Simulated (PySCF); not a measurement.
Gas-phase reaction: 4 Cl2 + C4H8 (isobutene) ⇌ 4 CH2Cl2

Computed with PySCF and rigid-rotor harmonic-oscillator thermochemistry at 1 bar. The comparison is the NASA 1993 polynomial table, which mixes measured and estimated data. † marks an energy on the PBE0/def2-TZVP geometry and frequencies; other levels use their own. MP2 and CCSD(T) freeze the core. All species are closed-shell singlets. B3LYP is the form with VWN-RPA correlation. MP2 isn't extrapolated to the basis-set limit. CCSD(T) isn't extrapolated to the basis-set limit.

| level | ΔH°(298 K), kJ |
|---|---|
| table | -364.5 |
| B3LYP/def2-TZVP† | -333.0 |
| CCSD(T)/def2-SVP† | ? |
| HF/def2-TZVP† | -381.8 |
| M06-2X/def2-TZVP† | -372.2 |
| MP2/def2-SVP† | ? |
| PBE/def2-SVP | -380.0 |
| PBE0/def2-SVP† | -411.5 |
| PBE0/def2-TZVP | ? |
| r2SCAN/def2-TZVP† | ? |
| ωB97X-V/def2-TZVP† | -390.1 |

**Question.** Complete the blanks.

**Answer.** 
- CCSD(T)/def2-SVP†, ΔH°(298 K), kJ: -382.1
- MP2/def2-SVP†, ΔH°(298 K), kJ: -430.5
- PBE0/def2-TZVP, ΔH°(298 K), kJ: -375.8
- r2SCAN/def2-TZVP†, ΔH°(298 K), kJ: -382.5
